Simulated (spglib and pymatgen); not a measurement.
This cell was written in a non-standard basis with a shifted origin.

```
HoCu4Pd
1.0
    1.84963     4.40165     1.23808
    6.03565     3.30895    -1.13084
    3.56656     7.42726    -2.25854
Cu Ho Pd
4 1 1
Direct
  0.41221   0.76134   0.81033
  0.90901   0.25814   0.31353
  0.90901   0.76134   0.81033
  0.40581   0.76134   0.31353
  0.90901   0.38554   0.56193
  0.90901   0.13554   0.06193
```

Reduce this cell to its standard setting and name the space group.

Cubic, point group -43m, Pearson symbol cF24; the primitive cell holds 6 atoms. Sites, in one of the equivalent choices of origin:

Space group F-43m (No. 216); a = b = c = 6.975 Å, α = β = γ = 90.00°

```csv
atom,site,symmetry,x,y,z
Ho,4c,-43m,0.2500,0.2500,0.2500
Cu,16e,.3m,0.6258,0.6258,0.6258
Pd,4a,-43m,0.0000,0.0000,0.0000
```

Structure: Materials Project mp-1025134, relaxed with DFT. Analysis: spglib and pymatgen, 0.01 Å.
